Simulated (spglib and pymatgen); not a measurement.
**DyWClO4 structure problem**

```
CELL_PARAMETERS angstrom
      5.19692    -3.68527     0.00000
      5.19692     3.68527     0.00000
     -2.11185     0.00000     6.65498
ATOMIC_POSITIONS crystal
  Dy 0.77745 0.77745 0.88129
  Dy 0.22255 0.22255 0.11871
  W  0.63675 0.63675 0.26601
  W  0.36325 0.36325 0.73399
  Cl 0.98848 0.98848 0.22848
  Cl 0.01152 0.01152 0.77152
  O  0.54560 0.54560 0.80499
  O  0.45440 0.45440 0.19501
  O  0.70361 0.70361 0.53507
  O  0.29639 0.29639 0.46493
  O  0.49250 0.10854 0.84577
  O  0.50750 0.89146 0.15423
  O  0.89146 0.50750 0.15423
  O  0.10854 0.49250 0.84577
```

**Question.** Give it as an XYZ file.

**Answer.** 
```xyz
14
Lattice="5.1969 -3.6853 0.0000 5.1969 3.6853 0.0000 -2.1119 0.0000 6.6550" Properties=species:S:1:pos:R:3 pbc="T T T"
Dy     6.2195     0.0000     5.8650
Dy     2.0625     0.0000     0.7900
W      6.0565     0.0000     1.7703
W      2.2255     0.0000     4.8847
Cl     9.7916     0.0000     1.5205
Cl    -1.5096     0.0000     5.1345
O      3.9709     0.0000     5.3572
O      4.3111     0.0000     1.2978
O      6.1832     0.0000     3.5609
O      2.0988     0.0000     3.0941
O      1.3374    -1.4150     5.6286
O      6.9446     1.4150     1.0264
O      6.9446    -1.4150     1.0264
O      1.3374     1.4150     5.6286
```

Coordinates from mp-1103766 of the Materials Project (computed, not measured). Worked out with spglib and pymatgen to 0.01 Å.
